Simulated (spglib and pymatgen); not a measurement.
# SrAl$_{2}$: a form to analyse

This cell was written in a non-standard basis with a shifted origin.

```xyz
12
Lattice="5.3845 -4.2513 -8.8421 1.5039 4.4056 -1.2024 10.7135 -2.7537 -6.3022" Properties=species:S:1:pos:R:3 pbc="T T T"
Al    10.2187    -1.2315    -8.2420
Al    12.1590    -5.5599   -12.0619
Al     5.5738    -2.2136    -8.0375
Al     4.1808    -0.5939    -3.8452
Al    14.2103    -3.8631   -12.8919
Al     7.6250    -0.5168    -8.8674
Al    12.2700     0.4654    -9.0720
Al     3.6335     2.1149    -4.2176
Sr    11.7195    -2.5022   -11.0208
Sr     8.0646    -3.5745    -9.9085
Sr     6.1243     0.7539    -6.0886
Sr     8.2752    -2.5793    -5.9986
```

Problem. What is the symmetry of this crystal? Give space group, standard cell and sites.

Solution. Orthorhombic, point group mmm, Pearson symbol oI12; the primitive cell holds 6 atoms. Sites, in one of the equivalent choices of origin:

Space group Imma (No. 74); a = 4.8080 Å, b = 7.9219 Å, c = 7.9053 Å, α = 90.00°, β = 90.00°, γ = 90.00°

| atom | site | symmetry | x | y | z |
|---|---|---|---|---|---|
| Sr | 4e | mm2 | 0.0000 | 0.2500 | 0.4497 |
| Al | 8h | m.. | 0.0000 | 0.5685 | 0.1606 |

The structure is the DFT-relaxed one (GGA, GGA+U or r2SCAN) of Materials Project entry mp-22318. (spglib and pymatgen; tolerance 0.01 Å.)
